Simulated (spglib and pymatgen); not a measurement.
**PrSiRu: a form to analyse**

A powder of PrSiRu is tetragonal.

Simulated powder pattern, Cu Kα, λ = 1.54184 Å (kinematic, ideal powder, no thermal factors, no anomalous dispersion; the 18 strongest lines at most, above 1 %, up to 2θ = 90°):

| 2θ (°) | I/Imax (%) |
|---|---|
| 12.55 | 37 |
| 24.56 | 82 |
| 32.55 | 84 |
| 33.09 | 63 |
| 38.29 | 27 |
| 39.54 | 100 |
| 42.80 | 67 |
| 49.97 | 25 |
| 55.15 | 29 |
| 56.57 | 21 |
| 58.77 | 30 |
| 61.03 | 11 |
| 62.13 | 21 |
| 71.92 | 16 |
| 73.46 | 19 |
| 74.39 | 15 |
| 75.39 | 14 |
| 76.19 | 28 |

**Question.** What lattice and cell parameters give these lines?

**Answer.** Centring P, a = b = 4.2254 Å, c = 7.0511 Å, α = β = γ = 90.00°. Lines: 12.55° (001), 24.56° (101), 32.55° (111), 33.09° (102), 38.29° (003), 39.54° (112), 42.80° (200), 49.97° (211), 55.15° (212), 56.57° (104), 58.77° (203), 61.03° (114), 62.13° (220), 71.92° (311), 73.46° (214), 74.39° (115), 75.39° (223), 76.19° (312). The structure behind the pattern has space group P4/nmm, origin choice 1 (No. 129); the lines alone need not fix it.

Structure: Materials Project mp-8654, relaxed with DFT. Worked out with spglib and pymatgen to 0.01 Å.
